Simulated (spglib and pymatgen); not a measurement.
Ni$_{3}$Mo$_{3}$C: one structure

Space group Fd-3m, origin choice 1 (No. 227); a = 11.0676 Å, b = 11.0676 Å, c = 11.0676 Å, α = 90.00°, β = 90.00°, γ = 90.00°

```json
[
 {"atom": "Ni", "site": "32e", "symmetry": ".3m", "x": "0.4167", "y": "0.4167", "z": "0.4167"},
 {"atom": "Ni", "site": "16d", "symmetry": ".-3m", "x": "0.6250", "y": "0.6250", "z": "0.6250"},
 {"atom": "Mo", "site": "48f", "symmetry": "2.mm", "x": "0.0000", "y": "0.0000", "z": "0.2029"},
 {"atom": "C", "site": "16c", "symmetry": ".-3m", "x": "0.1250", "y": "0.1250", "z": "0.1250"}
]
```

Primitive lattice vectors (Å):
```
0.0000  5.5338  5.5338
5.5338  0.0000  5.5338
5.5338  5.5338  0.0000
```

Compute the reciprocal basis b1, b2, b3 (a_i·b_j = 2π δ_ij).

rows in 1/Å:
```
-0.5677   0.5677   0.5677
 0.5677  -0.5677   0.5677
 0.5677   0.5677  -0.5677
```

Zone volume 0.7319 Å⁻³.

Reduce the Γ-centred 7×7×7 Monkhorst–Pack mesh by symmetry and time reversal: how many points are left?

20 of 343.

Structure: Materials Project mp-569179, relaxed with DFT. By spglib and pymatgen, symprec 0.01 Å.
